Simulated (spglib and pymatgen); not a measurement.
Space group Cmcm (No. 63); a = 4.004 Å, b = 11.490 Å, c = 4.337 Å, α = 90.00°, β = 90.00°, γ = 90.00°

| atom | site | symmetry | x | y | z |
|---|---|---|---|---|---|
| Y | 4c | m2m | 0.0000 | 0.1488 | 0.2500 |
| Al | 4c | m2m | 0.0000 | 0.4318 | 0.2500 |

Problem. Generate every atomic position in the conventional cell.

Solution. 8 atoms, in fractional coordinates:

| atom | x | y | z |
|---|---|---|---|
| Y | 0.0000 | 0.1488 | 0.2500 |
| Y | 0.0000 | 0.8512 | 0.7500 |
| Y | 0.5000 | 0.3512 | 0.7500 |
| Y | 0.5000 | 0.6488 | 0.2500 |
| Al | 0.0000 | 0.4318 | 0.2500 |
| Al | 0.0000 | 0.5682 | 0.7500 |
| Al | 0.5000 | 0.0682 | 0.7500 |
| Al | 0.5000 | 0.9318 | 0.2500 |

Coordinates from mp-11228 of the Materials Project (computed, not measured). Analysis: spglib and pymatgen, 0.01 Å.
